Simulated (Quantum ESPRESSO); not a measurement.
Convergence test for SiRu (P1, 8 atoms in the cell)

```yaml
crystal:
  lattice:
    - [4.70860, 0.00000, 0.00000]
    - [0.00000, 4.70860, 0.00000]
    - [0.00000, 0.00000, 4.70860]
  atoms:
    - { symbol: Si, position: [0.16601, 0.33158, 0.67066] }
    - { symbol: Si, position: [0.31601, 0.66359, 0.17852] }
    - { symbol: Si, position: [0.65325, 0.16212, 0.34433] }
    - { symbol: Si, position: [0.85913, 0.84763, 0.82531] }
    - { symbol: Ru, position: [0.88397, 0.61820, 0.35323] }
    - { symbol: Ru, position: [0.61911, 0.37863, 0.86541] }
    - { symbol: Ru, position: [0.35901, 0.85642, 0.62950] }
    - { symbol: Ru, position: [0.14352, 0.14183, 0.13304] }
```

Method: PBEsol, GBRV 1.5 ultrasoft (PBESOL) pseudopotentials (plane waves; Quantum ESPRESSO).

The starting cell comes from a database of computed structures (which also holds hypothetical and non-ambient phases and stackings), without a prior relaxation at this level. Its atoms were displaced at random from the sites of space group no. 198. Spin polarisation is off. In the base run, forces exceed 1 eV/Å. Another mesh or the band path of this cell gives a smaller gap, so this value is not converged in the mesh.

Held fixed: ecutwfc = 40 Ry; ecutrho = 320 Ry; occupations = smearing; smearing = gauss; degauss = 0.0036749 Ry; potentials = {Si: si_pbesol_v1.uspp.F.UPF, Ru: ru_pbesol_v1.2.uspp.F.UPF}; conv_thr = 1e-09 Ry.

ΔF is the free energy per atom less that of the last row (automatic 7 7 7 1 1 1).

```
K_POINTS               ΔF (meV/atom)  pressure (GPa)  largest force (eV/Å)  gap on the mesh (eV)  k-points  plane waves
---------------------  -------------  --------------  --------------------  --------------------  --------  -----------
automatic 1 1 1 1 1 1         -398.1           -2.20                 3.242                     –         1         3016
automatic 2 2 2 1 1 1           -9.4           -0.82                 3.491                 0.465         4         3031
automatic 3 3 3 1 1 1           1.55           -0.47                 3.424                 0.262        14         3028
automatic 5 5 5 1 1 1          -0.01           -0.45                 3.423                 0.140        63         3036
automatic 6 6 6 1 1 1           0.01           -0.45                 3.418                 0.114       108         3031
automatic 7 7 7 1 1 1           0.00           -0.45                 3.418                     –       172         3034
```

Pressure within 0.1 GPa of the last row: from K_POINTS = automatic 3 3 3 1 1 1 on; the one before it is off by 0.37 GPa. The value it settles on is -0.45 GPa at this level of theory and with the other settings as held.

Gaps are taken between levels on the mesh.
